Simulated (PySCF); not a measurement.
Gas-phase reaction: 2 InH₃ + F₂ ⇌ 2 InF + 3 H₂

Energies from PySCF, thermal terms from the rigid-rotor harmonic-oscillator model, ideal gas at 1 bar. † marks an energy on the PBE0/def2-TZVP geometry and frequencies. CCSD(T) freezes the core. All species are closed-shell singlets. B3LYP is the form with VWN-RPA correlation. In: scalar-relativistic def2 core potential, no spin-orbit coupling. InH₃: computed as isolated molecules; such fragments, hydroxides, amides, oligomers or adducts are transient or little studied in the gas. CCSD(T) isn't extrapolated to the basis-set limit; its ΔH°(298 K) is -766.9 kJ in def2-SVP and -801.0 kJ in def2-TZVPP. The harmonic model lacks anharmonicity and excited electronic states, which grow with temperature; levels with a mode under 35 cm⁻¹ are left out.

ΔH° and ΔS° at 298 K: B3LYP/def2-TZVP† -853 kJ, 204 J/K; BLYP/def2-TZVP† -875 kJ, 204 J/K; CCSD(T)/def2-TZVPP† -801 kJ, 204 J/K; PBE0/def2-SVP† -753 kJ, 204 J/K; r2SCAN/def2-TZVP† -809 kJ, 204 J/K; ωB97X-V/def2-TZVP† -777 kJ, 204 J/K.

**Question.** With the heat capacities included, give log10 K (1 bar) at 500, 600, 1200, 1400, 2500 K from B3LYP/def2-TZVP†, BLYP/def2-TZVP†, CCSD(T)/def2-TZVPP†, PBE0/def2-SVP†, r2SCAN/def2-TZVP†, ωB97X-V/def2-TZVP†.

**Answer.** 
| T (K) | B3LYP/def2-TZVP† | BLYP/def2-TZVP† | CCSD(T)/def2-TZVPP† | PBE0/def2-SVP† | r2SCAN/def2-TZVP† | ωB97X-V/def2-TZVP† |
|---|---|---|---|---|---|---|
| 500 | 99.9 | 102.2 | 94.5 | 89.5 | 95.3 | 92.0 |
| 600 | 85.1 | 87.0 | 80.6 | 76.5 | 81.3 | 78.5 |
| 1200 | 48.2 | 49.2 | 46.0 | 43.9 | 46.3 | 44.9 |
| 1400 | 42.9 | 43.7 | 41.0 | 39.2 | 41.2 | 40.1 |
| 2500 | 28.7 | 29.1 | 27.6 | 26.6 | 27.7 | 27.1 |
